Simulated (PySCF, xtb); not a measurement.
Au(CNMe) (C2H3AuN), SMILES C[N+]#[C-]->[Au+], charge +1, multiplicity 1.

GFN2-xTB (xtb) at its own geometry gives an orbital gap of 4.38 eV.

The structure is a stationary point at PBE-D3(BJ)/def2-SVP. The multiplicity is an assumed one; other spin states were not compared. The isomer is the one that the SMILES or the coordinates give; other isomers of the formula were not compared. The def2 effective core potentials stand for the cores of Au; spin–orbit coupling is left out.

What does HF/def2-TZVPD (PySCF) give? (Estimate from the structure and the level; the computed values follow.)

gap 12.45 eV (levels -17.00 and -4.55 eV).
